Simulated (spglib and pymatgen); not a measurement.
## BaFe2Se3: a form to analyse

Data:

```
BaFe2Se3
1.0
    4.56678    -6.03496     0.00000
    4.56678     6.03496     0.00000
    0.00000     0.00000     5.46367
Ba Fe Se
2 4 6
Cartesian
  4.56678   2.24295   4.09775
  4.56678  -2.24295   1.36592
  1.26765   0.00000   0.00000
  7.86591   0.00000   0.00000
  7.86591   0.00000   2.73183
  1.26765   0.00000   2.73183
  4.56678  -4.42145   4.09775
  4.56678   4.42145   1.36592
  2.65184  -1.44477   4.09775
  6.48172   1.44477   1.36592
  2.65184   1.44477   1.36592
  6.48172  -1.44477   4.09775
```

Task: What is the symmetry of this crystal? Give space group, standard cell and sites.

Result: Orthorhombic, point group mmm, Pearson symbol oS24; the primitive cell holds 12 atoms. Sites, in one of the equivalent choices of origin:

Space group Cmcm (No. 63); a = 9.134 Å, b = 12.070 Å, c = 5.464 Å, α = β = γ = 90.00°

```tsv
atom	site	symmetry	x	y	z
Ba	4c	m2m	0.0000	0.3142	0.2500
Fe	8e	2..	0.1388	0.0000	0.0000
Se	4c	m2m	0.0000	0.1337	0.7500
Se	8g	..m	0.2903	0.1197	0.2500
```

Coordinates from mp-1102153 of the Materials Project (computed, not measured). Analysis: spglib and pymatgen, 0.01 Å.
